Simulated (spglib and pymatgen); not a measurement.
Hf6Al2Co: hexagonal, a = 7.8102 Å, b = 7.8102 Å, c = 3.2842 Å, α = 90.00°, β = 90.00°, γ = 120.00°.

Compute d for (122) and (102) and their interplanar angle.

d(122) = 1.382 Å, d(102) = 1.596 Å, angle between normals 23.9°; both lie in the zone [2 0 -1].

Give the spacings of the planes (0 3 -2) and (-2 2 3) and the angle between them.

d(0 3 -2) = 1.327 Å, d(-2 2 3) = 1.042 Å, angle between normals 132.7°; both lie in the zone [13 4 6].

Give the spacings of the planes (0 3 -1) and (-1 1 1) and the angle between them.

d(0 3 -1) = 1.859 Å, d(-1 1 1) = 2.954 Å, angle between normals 109.2°; both lie in the zone [413].

Structure: Materials Project mp-1224408, relaxed with DFT. Worked out with spglib and pymatgen to 0.01 Å.
